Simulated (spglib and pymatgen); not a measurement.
## BaGd₂O₄: a form to analyse

```
CELL_PARAMETERS angstrom
     10.53065     0.00000     0.00000
      0.00000     3.52084     0.00000
      0.00000     0.00000    12.27885
ATOMIC_POSITIONS crystal
  Ba 0.75280 0.75000 0.35125
  Ba 0.24720 0.25000 0.64875
  Ba 0.74720 0.25000 0.85125
  Ba 0.25280 0.75000 0.14875
  Gd 0.07521 0.25000 0.88870
  Gd 0.92479 0.75000 0.11130
  Gd 0.42479 0.75000 0.38870
  Gd 0.57521 0.25000 0.61130
  Gd 0.42231 0.75000 0.89003
  Gd 0.57769 0.25000 0.10997
  Gd 0.07769 0.25000 0.39003
  Gd 0.92231 0.75000 0.60997
  O  0.07078 0.25000 0.07479
  O  0.92922 0.75000 0.92521
  O  0.42922 0.75000 0.57479
  O  0.57078 0.25000 0.42521
  O  0.98176 0.25000 0.71729
  O  0.01824 0.75000 0.28271
  O  0.51824 0.75000 0.21729
  O  0.48176 0.25000 0.78271
  O  0.38264 0.25000 0.01848
  O  0.61736 0.75000 0.98152
  O  0.11736 0.75000 0.51848
  O  0.88264 0.25000 0.48152
  O  0.20986 0.75000 0.83691
  O  0.79014 0.25000 0.16309
  O  0.29014 0.25000 0.33691
  O  0.70986 0.75000 0.66309
```

Give it as an XYZ file.


```xyz
28
Lattice="10.5306 0.0000 0.0000 0.0000 3.5208 0.0000 0.0000 0.0000 12.2789" Properties=species:S:1:pos:R:3 pbc="T T T"
Ba     7.9275     2.6406     4.3129
Ba     2.6032     0.8802     7.9659
Ba     7.8685     0.8802    10.4524
Ba     2.6621     2.6406     1.8265
Gd     0.7920     0.8802    10.9122
Gd     9.7386     2.6406     1.3666
Gd     4.4733     2.6406     4.7728
Gd     6.0573     0.8802     7.5061
Gd     4.4472     2.6406    10.9285
Gd     6.0835     0.8802     1.3503
Gd     0.8181     0.8802     4.7891
Gd     9.7125     2.6406     7.4897
O      0.7454     0.8802     0.9183
O      9.7853     2.6406    11.3605
O      4.5200     2.6406     7.0578
O      6.0107     0.8802     5.2211
O     10.3386     0.8802     8.8075
O      0.1921     2.6406     3.4714
O      5.4574     2.6406     2.6681
O      5.0732     0.8802     9.6108
O      4.0294     0.8802     0.2269
O      6.5012     2.6406    12.0519
O      1.2359     2.6406     6.3663
O      9.2948     0.8802     5.9125
O      2.2100     2.6406    10.2763
O      8.3207     0.8802     2.0026
O      3.0554     0.8802     4.1369
O      7.4753     2.6406     8.1420
```

Structure: Materials Project mp-17143, relaxed with DFT. Analysis: spglib and pymatgen, 0.01 Å.
